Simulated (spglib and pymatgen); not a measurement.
**TbSi2Ni in Cmcm**

Space group Cmcm (No. 63); a = 4.009 Å, b = 16.303 Å, c = 3.959 Å, α = β = γ = 90.00°

```tsv
atom	site	symmetry	x	y	z
Tb	4c	m2m	0.0000	0.1062	0.7500
Si	4c	m2m	0.0000	0.2499	0.2500
Si	4c	m2m	0.0000	0.5404	0.2500
Ni	4c	m2m	0.0000	0.6786	0.2500
```

**Question.** List all atoms of the conventional cell.

**Answer.** 16 atoms, in fractional coordinates:

| atom | x | y | z |
|---|---|---|---|
| Tb | 0.0000 | 0.1062 | 0.7500 |
| Tb | 0.0000 | 0.8938 | 0.2500 |
| Tb | 0.5000 | 0.3938 | 0.2500 |
| Tb | 0.5000 | 0.6062 | 0.7500 |
| Si | 0.0000 | 0.2500 | 0.2500 |
| Si | 0.0000 | 0.7500 | 0.7500 |
| Si | 0.5000 | 0.2500 | 0.7500 |
| Si | 0.5000 | 0.7500 | 0.2500 |
| Si | 0.0000 | 0.4596 | 0.7500 |
| Si | 0.0000 | 0.5404 | 0.2500 |
| Si | 0.5000 | 0.0404 | 0.2500 |
| Si | 0.5000 | 0.9596 | 0.7500 |
| Ni | 0.0000 | 0.3214 | 0.7500 |
| Ni | 0.0000 | 0.6786 | 0.2500 |
| Ni | 0.5000 | 0.1786 | 0.2500 |
| Ni | 0.5000 | 0.8214 | 0.7500 |

Coordinates from mp-4993 of the Materials Project (computed, not measured). Worked out with spglib and pymatgen to 0.01 Å.
